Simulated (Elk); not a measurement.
Worked example: self-consistent single point of LiBr (I4mm, 2 atoms in the cell) in Elk.

Level of theory: PBEsol, all-electron FP-LAPW, Elk's shipped species files, default APW+lo basis (Elk).

```
LiBr
1.0
    0.00000     2.74175     2.74175
    2.74175     0.00000     2.74175
    2.74175     2.74175     0.00000
Li Br
1 1
Direct
  0.00912   0.00912   0.99088
  0.50000   0.50000   0.50000
```

Reference input (self-consistent single point, DFT, PBEsol, all-electron FP-LAPW, Elk's shipped species files, default APW+lo basis): xctype = 22; rgkmax = 7; stype = 3; swidth = 0.000734986 Ha; ngridk = 4 4 4. This run's input differs from it in these lines:

```diff
@@ -36,3 +36,3 @@
 ngridk
-  4 4 4
+  11 11 11
```

Output (repeated stretches shortened):

```
│ Self-consistent loop started │
│ Loop number : 1 │
 total energy                :     -2615.54962675
│ Loop number : 2 │
 total energy                :     -2615.52949225
RMS change in Kohn-Sham potential (target) :    24.61059639     (  0.1000000000E-05)
Absolute change in total energy (target)   :   0.2013449738E-01 (  0.1000000000E-03)
│ Loop number : 3 │
 total energy                :     -2614.09868479
RMS change in Kohn-Sham potential (target) :    12.36864972     (  0.1000000000E-05)
Absolute change in total energy (target)   :    1.435841084     (  0.1000000000E-03)
│ Loop number : 4 │
   [... lines left out ...]
Absolute change in total energy (target)   :   0.1942197268E-03 (  0.1000000000E-03)
│ Loop number : 13 │
 total energy                :     -2612.55515098
RMS change in Kohn-Sham potential (target) :   0.1751200253E-05 (  0.1000000000E-05)
Absolute change in total energy (target)   :   0.5029659906E-04 (  0.1000000000E-03)
│ Loop number : 14 │
 total energy                :     -2612.55515152
RMS change in Kohn-Sham potential (target) :   0.6200199105E-06 (  0.1000000000E-05)
Absolute change in total energy (target)   :   0.1203227293E-04 (  0.1000000000E-03)
Convergence targets achieved

│ Loop number : 15 │

Energies :
 Fermi                       :     0.439318364757E-01
 total energy                :     -2612.55515191

Density of states at Fermi energy :   0.1359754856E-06
 (states/Hartree/unit cell)

Estimated indirect band gap :   0.1746380409
 from k-point     21 to k-point      1
Estimated direct band gap   :   0.1749179526
 at k-point      1

Charges :
 core                        :    18.00000000
 valence                     :    20.00000000
 interstitial                :    2.382156837
 muffin-tins (core leakage)
  species :    1 (Li)
   atom    1                 :    2.094613275     (   0.000000000    )
  species :    2 (Br)
   atom    1                 :    33.52322989     (  0.2343625201E-04)
 total in muffin-tins        :    35.61784316
 total calculated charge     :    37.98970198
 total charge                :    38.00000000
 error                       :   0.1029802332E-01

│ Self-consistent loop stopped │
```

The run converged in 15 iterations. The count includes the last loop, which Elk runs after its targets are met. Against the reference run the free energy drops by 5.8 meV/atom and the gap on the mesh hardly changes (4.755 to 4.752 eV).

The starting cell has typed, rounded lattice constants, without a prior relaxation at this level. Its lattice was rescaled by up to half a per cent. One atom was moved a little off its site on purpose. Values depend on the basis (sphere radii, cutoffs, local orbitals), which need not be converged.
